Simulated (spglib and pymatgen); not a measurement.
```cif
data_Ag4Cu16Zr4
_chemical_formula_sum 'Zr4 Cu16 Ag4'
_space_group_name_H-M_alt 'F-43m'
_space_group_IT_number 216
_space_group_name_Hall 'F -4 2 3'
_cell_length_a 6.92970
_cell_length_b 6.92970
_cell_length_c 6.92970
_cell_angle_alpha 90.000
_cell_angle_beta 90.000
_cell_angle_gamma 90.000
loop_
_atom_site_label
_atom_site_type_symbol
_atom_site_symmetry_multiplicity
_atom_site_Wyckoff_symbol
_atom_site_fract_x
_atom_site_fract_y
_atom_site_fract_z
_atom_site_occupancy
Zr1 Zr 4 d 0.75000 0.75000 0.75000 1
Cu1 Cu 16 e 0.37450 0.37450 0.37450 1
Ag1 Ag 4 a 0.00000 0.00000 0.00000 1
```

What layers does a cut along (110) meet, and what is the surface unit cell?

Surface mesh 4.900 Å × 6.930 Å, angle 90.0°, area 33.96 Å². The stacking repeats (up to a lateral shift) every 2.450 Å. Layers (atoms within 0.1 Å grouped), per mesh:

```
layer  height (Å)      atoms  gap to next (Å)
-----  ----------  ---------  ---------------
1            0.00        Cu2             1.23
2            1.23  Cu2 Zr Ag             1.23
```

Coordinates from mp-1070869 of the Materials Project (computed, not measured). (spglib and pymatgen; tolerance 0.01 Å.)
